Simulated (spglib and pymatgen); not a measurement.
Space group P6₃/mmc (No. 194); a = 7.932 Å, b = 7.932 Å, c = 8.323 Å, α = 90.00°, β = 90.00°, γ = 120.00°

```
atom  site  symmetry       x       y       z
----  ----  --------  ------  ------  ------
Sc      6h       mm2  0.1977  0.3953  0.2500
Si      2b      -6m2  0.0000  0.0000  0.2500
Si      6g     .2/m.  0.5000  0.5000  0.5000
Ni     12k       .m.  0.3048  0.1524  0.0929
Ni      6h       mm2  0.5612  0.1224  0.2500
Ni      4f       3m.  0.3333  0.6667  0.0033
```

Q: Decompose the zone-centre vibrations into irreducible representations and say which are IR or Raman active.

A: Point group 6/mmm, 36 atoms in the primitive cell, 108 modes. Γ = 5A1g + 3A2g + 6B1g + B2g + 6E1g + 9E2g + 2A1u + 8A2u + 4B1u + 7B2u + 12E1u + 9E2u. Acoustic: A2u + E1u. IR active: 7A2u + 11E1u. Raman active: 5A1g + 6E1g + 9E2g. Silent: 3A2g + 6B1g + B2g + 2A1u + 4B1u + 7B2u + 9E2u. (Labels as in phonopy's character tables, standard setting.)

Structure: Materials Project mp-27918, relaxed with DFT. Analysis: spglib and pymatgen, 0.01 Å.
